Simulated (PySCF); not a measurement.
SMILES O[Si](O)(O)C[CH2][GeH3] (C₂H₁₀GeO₃Si), GFN2-xTB optimised geometry.

```
17

Si    -0.80    -0.71     0.00
O      0.83    -0.71     0.00
O     -1.23    -1.53     1.36
O     -1.29     0.84     0.00
C     -1.56    -1.49    -1.56
C     -1.06    -0.82    -2.84
Ge    -1.85    -1.65    -4.44
H      1.29    -1.50     0.26
H     -2.14    -1.57     1.61
H     -0.73     1.50     0.39
H     -2.64    -1.41    -1.52
H     -1.32    -2.56    -1.59
H     -1.31     0.24    -2.82
H      0.03    -0.89    -2.89
H     -1.53    -3.11    -4.52
H     -3.35    -1.56    -4.44
H     -1.38    -1.04    -5.73
```

Density from PBE0/def2-SVP (PySCF 2.14.0) at that geometry.

Minimum of the electron density along straight lines between bonded atoms, close to the bond critical point (lines longer than 1.1 times the sum of covalent radii, or with two minima, are not listed):

| bond | length / Å | ρ at the minimum / e bohr⁻³ | ∇²ρ there / e bohr⁻⁵ | position (fraction from the first atom) |
|---|---|---|---|---|
| Si1–O2 | 1.627 | 0.131 | 1.09 | 0.41 |
| Si1–O3 | 1.638 | 0.127 | 1.03 | 0.41 |
| Si1–O4 | 1.624 | 0.132 | 1.10 | 0.41 |
| Si1–C5 | 1.897 | 0.116 | … | 0.38 |
| C5–C6 | 1.528 | 0.236 | … | 0.50 |
| C6–Ge7 | 1.970 | 0.127 | … | 0.53 |
| O2–H8 | 0.953 | 0.357 | -2.48 | 0.82 |
| O3–H9 | 0.952 | 0.358 | -2.46 | 0.82 |
| O4–H10 | 0.954 | 0.355 | -2.46 | 0.82 |
| C5–H11 | 1.092 | 0.271 | -0.95 | 0.62 |
| C5–H12 | 1.093 | 0.270 | -0.95 | 0.62 |
| C6–H13 | 1.090 | 0.275 | -0.99 | 0.63 |
| C6–H14 | 1.091 | 0.274 | -0.98 | 0.63 |
| Ge7–H15 | 1.499 | 0.140 | 0.08 | 0.59 |
| Ge7–H16 | 1.498 | 0.141 | 0.08 | 0.59 |
| Ge7–H17 | 1.499 | 0.140 | 0.08 | 0.59 |

Problem. Complete the blanks.

Solution. 
- Si1–C5, ∇²ρ there / e bohr⁻⁵: 0.32
- C5–C6, ∇²ρ there / e bohr⁻⁵: -0.51
- C6–Ge7, ∇²ρ there / e bohr⁻⁵: 0.03
